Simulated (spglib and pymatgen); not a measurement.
```yaml
crystal:
  lattice:
    - [-3.34113, 7.52167, 3.34646]
    - [3.34113, -7.52167, 3.34646]
    - [3.34113, 7.52167, -3.34646]
  atoms:
    - { symbol: K, position: [0.82269, 0.23824, 0.06093] }
    - { symbol: K, position: [0.17731, 0.76176, 0.93907] }
    - { symbol: K, position: [0.67731, 0.73824, 0.41555] }
    - { symbol: K, position: [0.32269, 0.26176, 0.58445] }
    - { symbol: Na, position: [0.25000, 0.25000, 0.00000] }
    - { symbol: Na, position: [0.75000, 0.75000, 0.00000] }
    - { symbol: In, position: [0.75000, 0.25000, 0.50000] }
    - { symbol: In, position: [0.25000, 0.75000, 0.50000] }
    - { symbol: P, position: [0.59922, 0.21520, 0.81442] }
    - { symbol: P, position: [0.40078, 0.78480, 0.18558] }
    - { symbol: P, position: [0.90078, 0.71520, 0.61598] }
    - { symbol: P, position: [0.09922, 0.28480, 0.38402] }
```

**Question.** Give the reciprocal lattice vectors (with 2π) and the volume of the Brillouin zone.

**Answer.** rows in 1/Å:
```
0.0000  0.4177  0.9388
0.9403  0.0000  0.9388
0.9403  0.4177  0.0000
```

Zone volume 0.7374 Å⁻³.

**Question.** How many irreducible k-points remain of a Γ-centred 9×9×9 mesh, with time reversal?

**Answer.** 125 of 729.

Coordinates from mp-21511 of the Materials Project (computed, not measured). By spglib and pymatgen, symprec 0.01 Å.
